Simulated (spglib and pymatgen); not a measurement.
Space group R3m, hexagonal axes (No. 160); a = b = 7.022 Å, c = 17.258 Å, α = β = 90.00°, γ = 120.00°

```json
[
 {"atom": "Re", "site": "3a", "symmetry": "3m", "x": "0.0000", "y": "0.0000", "z": "0.5996"},
 {"atom": "Re", "site": "9b", "symmetry": ".m", "x": "0.0677", "y": "0.5339", "z": "0.1352"},
 {"atom": "As", "site": "3a", "symmetry": "3m", "x": "0.0000", "y": "0.0000", "z": "0.9999"},
 {"atom": "As", "site": "3a", "symmetry": "3m", "x": "0.0000", "y": "0.0000", "z": "0.8580"},
 {"atom": "As", "site": "9b", "symmetry": ".m", "x": "0.3812", "y": "0.1906", "z": "0.0484"},
 {"atom": "As", "site": "3a", "symmetry": "3m", "x": "0.0000", "y": "0.0000", "z": "0.3604"},
 {"atom": "S", "site": "9b", "symmetry": ".m", "x": "0.1584", "y": "0.3169", "z": "0.2104"}
]
```

Question: Describe the stacking of atomic layers parallel to (001) and the surface mesh of an ideal cut.

Answer: Surface mesh 7.022 Å × 7.022 Å, angle 120.0°, area 42.70 Å². The stacking repeats (up to a lateral shift) every 5.753 Å. Layers (atoms within 0.1 Å grouped), per mesh:

```
layer  height (Å)  atoms  gap to next (Å)
-----  ----------  -----  ---------------
1            0.00    Re3             0.97
2            0.97     As             0.33
3            1.30     S3             0.97
4            2.26     Re             1.16
5            3.42     As             0.47
6            3.89     As             0.37
7            4.25    As3             1.50
```

Structure: Materials Project mp-1219545, relaxed with DFT. (spglib and pymatgen; tolerance 0.01 Å.)
